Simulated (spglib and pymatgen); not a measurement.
# LuGaPd structure problem

```yaml
crystal:
  lattice:
    - [6.75064, 0.00000, 0.00000]
    - [0.00000, 4.38969, 0.00000]
    - [0.00000, 0.00000, 7.51840]
  atoms:
    - { symbol: Lu, position: [0.98653, 0.25000, 0.79781] }
    - { symbol: Lu, position: [0.01347, 0.75000, 0.20219] }
    - { symbol: Lu, position: [0.51347, 0.75000, 0.29781] }
    - { symbol: Lu, position: [0.48653, 0.25000, 0.70219] }
    - { symbol: Ga, position: [0.31812, 0.25000, 0.07799] }
    - { symbol: Ga, position: [0.68188, 0.75000, 0.92201] }
    - { symbol: Ga, position: [0.18188, 0.75000, 0.57799] }
    - { symbol: Ga, position: [0.81812, 0.25000, 0.42201] }
    - { symbol: Pd, position: [0.22012, 0.25000, 0.40624] }
    - { symbol: Pd, position: [0.77988, 0.75000, 0.59376] }
    - { symbol: Pd, position: [0.27988, 0.75000, 0.90624] }
    - { symbol: Pd, position: [0.72012, 0.25000, 0.09376] }
```

Q: Compute the reciprocal basis b1, b2, b3 (a_i·b_j = 2π δ_ij).

A: rows in 1/Å:
```
0.9308  0.0000  0.0000
0.0000  1.4314  0.0000
0.0000  0.0000  0.8357
```

Zone volume 1.113 Å⁻³.

Q: Reduce the Γ-centred 4×6×4 Monkhorst–Pack mesh by symmetry and time reversal: how many points are left?

A: 36 of 96.

Structure: Materials Project mp-1103238, relaxed with DFT. By spglib and pymatgen, symprec 0.01 Å.
